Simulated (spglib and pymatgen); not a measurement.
FeGe₂ structure problem

```yaml
crystal:
  lattice:
    - [-2.95955, 2.95955, 2.45140]
    - [2.95955, -2.95955, 2.45140]
    - [2.95955, 2.95955, -2.45140]
  atoms:
    - { symbol: Fe, position: [0.75000, 0.75000, 0.00000] }
    - { symbol: Fe, position: [0.25000, 0.25000, 0.00000] }
    - { symbol: Ge, position: [0.15489, 0.65489, 0.80978] }
    - { symbol: Ge, position: [0.84511, 0.34511, 0.19022] }
    - { symbol: Ge, position: [0.65489, 0.84511, 0.50000] }
    - { symbol: Ge, position: [0.34511, 0.15489, 0.50000] }
```

Q: Convert this structure to an XYZ file.

A: 
```xyz
6
Lattice="-2.9596 2.9596 2.4514 2.9596 -2.9596 2.4514 2.9596 2.9596 -2.4514" Properties=species:S:1:pos:R:3 pbc="T T T"
Fe     0.0000     0.0000     3.6771
Fe     0.0000     0.0000     1.2257
Ge     3.8764     0.9168     0.0000
Ge    -0.9168     2.0427     2.4514
Ge     2.0427     0.9168     2.4514
Ge     0.9168     2.0427     0.0000
```

Coordinates from mp-21117 of the Materials Project (computed, not measured). (spglib and pymatgen; tolerance 0.01 Å.)
